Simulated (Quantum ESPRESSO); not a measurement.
```
CELL_PARAMETERS angstrom
      0.00000     4.26476     4.26476
      4.26476     0.00000     4.26476
      4.26476     4.26476     0.00000
ATOMIC_POSITIONS crystal
  K  0.75000 0.75000 0.75000
  K  0.25000 0.25000 0.25000
  Li 0.50000 0.50000 0.50000
  Tl 0.00000 0.00000 0.00000
  F  0.74328 0.25672 0.25672
  F  0.25672 0.74328 0.74328
  F  0.25672 0.74328 0.25672
  F  0.74328 0.25672 0.74328
  F  0.25672 0.25672 0.74328
  F  0.74328 0.74328 0.25672
```
The cell comes from the Materials Project (a computed structure). It is K2LiTlF6 in Fm-3m; whether this form has been observed was not checked. Stability against distortions was not tested.

A lattice sum over point charges, one formal value an element (K +1, Li +1, Tl +3, F -1), with no Sternheimer factor, costs far less than a self-consistent run. Taken along the main axis of each site's self-consistent tensor, it gives:

| site | V along that axis, point charges (a.u.) |
|---|---|
| F (atoms 5, 6, 7, 8, 9, 10) | 0.077 |

**Question.** How do the values of a PBE PAW density (pw.x of a modified build of Quantum ESPRESSO, JTH datasets) with the all-electron reconstruction of Petrilli and co-workers compare?

**Answer.** 
```tsv
site	Vzz, PAW (a.u.)	PAW over point charges
F	1.085	14
```
  Cores are frozen. Against all-electron runs on small test molecules, this scheme's |Vzz| missed by −6 to +4 % (−29 % in KF) on F.
